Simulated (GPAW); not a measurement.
# GPAW run on Li₂ZnCu₃ (P1, 6 atoms in the cell): self-consistent single point

Method: PBEsol, GPAW PAW datasets PBEsol (made by gpaw-setup) (plane waves; GPAW).

This input was run:

```python
from ase import Atoms
from ase.units import GPa
from gpaw import GPAW

atoms = Atoms(['Li', 'Li', 'Zn', 'Cu', 'Cu', 'Cu'],
              cell=[[2.431590, 1.403879, 4.031597],
                    [-2.431590, 1.403879, 4.031597],
                    [0.000000, -2.807758, 4.031597]],
              positions=[[-0.020112, 0.103453, 10.637957],
                         [-0.003730, -0.077750, 1.606120],
                         [-0.103702, -0.018500, 6.020960],
                         [-1.176391, -0.756052, 4.031109],
                         [1.378376, -0.702512, 3.939217],
                         [-0.074438, 1.451365, 4.001614]],
              pbc=True)

calc = GPAW(mode={'name': 'pw', 'ecut': 800},
            xc='PBEsol',
            kpts=(4, 4, 4),
            occupations={'name': 'methfessel-paxton', 'width': 0.1, 'order': 0},
            nbands=-10,
            convergence={'density': 1e-05, 'energy': 1e-05},
            symmetry={'symmorphic': False, 'tolerance': 0.0005},
            maxiter=150,
            txt='-')

atoms.calc = calc

energy = atoms.get_potential_energy()
print('Energy (eV):', round(energy, 6))
forces = atoms.get_forces()
print('Forces (eV/Ang):')
print(forces.round(5))
stress = atoms.get_stress()
print('Stress (GPa, Voigt):', (stress / GPa).round(4))
```

Output, abridged:

```
Input parameters:
  convergence: {density: 1e-05,
                energy: 1e-05}
  kpts: [4 4 4]
  maxiter: 150
  mode: {ecut: 800,
         name: pw}
  nbands: -10
  occupations: {name: methfessel-paxton,
                order: 0,
                width: 0.1}
  symmetry: {symmorphic: False,
             tolerance: 0.0005}
  xc: PBEsol

species:
  Li:
    name: Lithium
    Z: 3.0
    valence: 1
    core: 2
    charge: 0.0
    file: Li.PBEsol.gz

    # Using partial waves for Li as LCAO basis

  Zn:
    name: Zinc
    Z: 30.0
    valence: 12
    core: 18
    charge: 0.0
    file: Zn.PBEsol.gz

    # Using partial waves for Zn as LCAO basis

  Cu:
    name: Copper
    Z: 29.0
    valence: 11
    core: 18
    charge: 0.0
    file: Cu.PBEsol.gz

    # Using partial waves for Cu as LCAO basis

Reference energy: -184178.258826  # eV

Spin-paired calculation

Convergence criteria:
 Maximum [total energy] change in last 3 cyles: 1e-05 eV / valence electron
 Maximum integral of absolute [dens]ity change: 1e-05 electrons / valence electron
 Maximum integral of absolute [eigenst]ate change: 4e-08 eV^2 / valence electron
 Maximum number of scf [iter]ations: 150

Symmetries present (total): 1
Symmetries with fractional translations: 0
64 k-points: 4 x 4 x 4 Monkhorst-Pack grid
32 k-points in the irreducible part of the Brillouin zone
       k-points in crystal coordinates                weights
   0:     0.12500000   -0.37500000   -0.37500000          2/64
   1:     0.12500000   -0.37500000   -0.12500000          2/64
   2:     0.12500000   -0.37500000    0.12500000          2/64
   [... 7 lines left out ...]
          ...
  31:     0.37500000    0.37500000    0.37500000          2/64

Wave functions: Plane wave expansion
  Cutoff energy: 800.000 eV
  Number of coefficients (min, max): 4233, 4251
  Pulay-stress correction: 0.000000 eV/Ang^3 (de/decut=0.000000)

Occupation numbers: Methfessel-Paxton:
  width: 0.1000  # eV
  order: 0

Eigensolver

Densities:
  Coarse grid: 35*35*35 grid
  Fine grid: 70*70*70 grid
  Total Charge: 0.000000

Density mixing:
  Method: separate
  Backend: pulay
  Linear mixing parameter: 0.05
  old densities: 5
  Damping of long wavelength oscillations: 50

Hamiltonian:
  XC and Coulomb potentials evaluated on a 70*70*70 grid
  External potential:
    NoExternalPotential

XC parameters: PBEsol with 2 nearest neighbor stencil

Number of atoms: 6
Number of atomic orbitals: 44
Number of bands in calculation: 33
Number of valence electrons: 47
Bands to converge: occupied

Density initialized from atomic densities
  33 bands from LCAO basis set

Atomic positions and initial magnetic moments

Positions:
   0 Li    -0.020112    0.103453   10.637957    ( 0.0000,  0.0000,  0.0000)
   1 Li    -0.003730   -0.077750    1.606120    ( 0.0000,  0.0000,  0.0000)
   2 Zn    -0.103702   -0.018500    6.020960    ( 0.0000,  0.0000,  0.0000)
   3 Cu    -1.176391   -0.756052    4.031109    ( 0.0000,  0.0000,  0.0000)
   4 Cu     1.378376   -0.702512    3.939217    ( 0.0000,  0.0000,  0.0000)
   5 Cu    -0.074438    1.451365    4.001614    ( 0.0000,  0.0000,  0.0000)

Unit cell:
           periodic     x           y           z      points  spacing
  1. axis:    yes    2.431590    1.403879    4.031597    35     0.1136
  2. axis:    yes   -2.431590    1.403879    4.031597    35     0.1136
  3. axis:    yes    0.000000   -2.807758    4.031597    35     0.1136

  Lengths:   4.912971   4.912971   4.912971
  Angles:   59.330626  59.330626  59.330630

Effective grid spacing dv^(1/3) = 0.1244

     iter     time        total  log10-change:
                         energy   eigst   dens
iter:   1 --:--:--   -24.324023
iter:   2 --:--:--   -21.181453   -0.55  -1.07
iter:   3 --:--:--   -18.976478   -0.83  -1.23
iter:   4 --:--:--   -18.964219   -1.77  -1.67
iter:   5 --:--:--   -19.049094   -1.13  -1.78
iter:   6 --:--:--   -18.938787   -2.01  -1.98
   [... 4 lines left out ...]
iter:  11 --:--:--   -18.758775   -3.54  -2.93
iter:  12 --:--:--   -18.758945   -5.07  -3.28
iter:  13 --:--:--   -18.758461   -4.34  -3.39
iter:  14 --:--:--   -18.757743   -4.42  -3.71
iter:  15 --:--:--   -18.757623   -5.03  -3.85
iter:  16 --:--:--   -18.757605c  -5.99  -3.94
iter:  17 --:--:--   -18.757621c  -6.00  -3.97
iter:  18 --:--:--   -18.757611c  -7.10  -4.19
iter:  19 --:--:--   -18.757612c  -5.94  -4.24
iter:  20 --:--:--   -18.757617c  -7.13  -4.45
iter:  21 --:--:--   -18.757606c  -6.72  -4.66
iter:  22 --:--:--   -18.757605c  -7.47c -4.92
iter:  23 --:--:--   -18.757606c  -7.83c -5.01c

Converged after 23 iterations.

Dipole moment: (-1.794138, 0.208428, 3.838571) |e|*Ang

Energy contributions relative to reference atoms: (reference = -184178.258826)

Kinetic:        -39.915944
Potential:      +33.400947
External:        +0.000000
XC:             -12.470569
Entropy (-ST):   -0.005349
Local:           +0.230635
SIC:             +0.000000
--------------------------
Free energy:    -18.760280
Extrapolated:   -18.757606

Showing only first 2 kpts
 Kpt  Band  Eigenvalues  Occupancy
  0    21      2.55979    2.00000
  0    22      3.34538    2.00000
  0    23      4.66130    1.98810
  0    24      5.31513    0.00000

  1    21      2.80195    2.00000
  1    22      3.56381    2.00000
  1    23      4.32244    2.00000
  1    24      5.93884    0.00000

Fermi level: 4.83916

No gap
No difference between direct/indirect transitions
Energy (eV): -18.757606

Forces in eV/Ang:
  0 Li   -0.05689   -0.28598   -0.06010
  1 Li   -0.11036    0.22510   -0.22819
  2 Zn    0.83402   -0.01942   -0.82290
  3 Cu    0.60836    0.19180   -0.16272
  4 Cu   -1.71488    1.07669    0.96880
  5 Cu    0.43932   -1.18822    0.30508

Stress tensor:
    -0.002647     0.004621     0.001343
     0.004621    -0.005637    -0.002612
     0.001343    -0.002612    -0.012861
Stress (GPa, Voigt): [-0.4242 -0.9032 -2.0606 -0.4185  0.2152  0.7404]
```

The run converged in 23 iterations. GPAW prints stress with tension positive.

The starting cell comes from a database of computed structures (which also holds hypothetical and non-ambient phases and stackings), without a prior relaxation at this level. Its atoms were displaced at random from the sites of space group no. 166. Spin polarisation is off. Forces in this geometry exceed 1 eV/Å.

Cost on one core of a shared machine: roughly 5 min.
